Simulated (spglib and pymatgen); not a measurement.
```yaml
crystal:
  lattice:
    - [3.85491, 0.00000, 0.00000]
    - [-1.92746, 3.33845, 0.00000]
    - [0.00000, 0.00000, 6.66746]
  atoms:
    - { symbol: Gd, position: [0.66667, 0.33333, 0.71874] }
    - { symbol: Gd, position: [0.33333, 0.66667, 0.28126] }
    - { symbol: S, position: [0.00000, 0.00000, 0.00000] }
    - { symbol: O, position: [0.33333, 0.66667, 0.62912] }
    - { symbol: O, position: [0.66667, 0.33333, 0.37088] }
```

Question: Give the reciprocal lattice vectors (with 2π) and the volume of the Brillouin zone.

Answer: rows in 1/Å:
```
1.6299  0.9410  0.0000
0.0000  1.8821  0.0000
0.0000  0.0000  0.9424
```

Zone volume 2.891 Å⁻³.

Question: Reduce the Γ-centred 7×7×4 Monkhorst–Pack mesh by symmetry and time reversal: how many points are left?

Answer: 28 of 196.

Structure: Materials Project mp-4805, relaxed with DFT. Worked out with spglib and pymatgen to 0.01 Å.
